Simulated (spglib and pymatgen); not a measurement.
```cif
data_HoRh3Si2
_chemical_formula_sum 'Ho1 Si2 Rh3'
_space_group_name_H-M_alt 'P6/mmm'
_space_group_IT_number 191
_space_group_name_Hall '-P 6 2'
_cell_length_a 5.47508
_cell_length_b 5.47508
_cell_length_c 3.64769
_cell_angle_alpha 90.000
_cell_angle_beta 90.000
_cell_angle_gamma 120.000
loop_
_atom_site_label
_atom_site_type_symbol
_atom_site_symmetry_multiplicity
_atom_site_Wyckoff_symbol
_atom_site_fract_x
_atom_site_fract_y
_atom_site_fract_z
_atom_site_occupancy
Ho1 Ho 1 a 0.00000 0.00000 0.00000 1
Si1 Si 2 c 0.33333 0.66667 0.00000 1
Rh1 Rh 3 g 0.50000 0.50000 0.50000 1
```

Task: Do the factor-group analysis of the Γ-point phonons.

Result: Point group 6/mmm, 6 atoms in the primitive cell, 18 modes. Γ = B1g + E2g + 3A2u + B1u + B2u + 4E1u + E2u. Acoustic: A2u + E1u. IR active: 2A2u + 3E1u. Raman active: E2g. Silent: B1g + B1u + B2u + E2u. (Labels as in phonopy's character tables, standard setting.)

Structure: Materials Project mp-571071, relaxed with DFT. By spglib and pymatgen, symprec 0.01 Å.
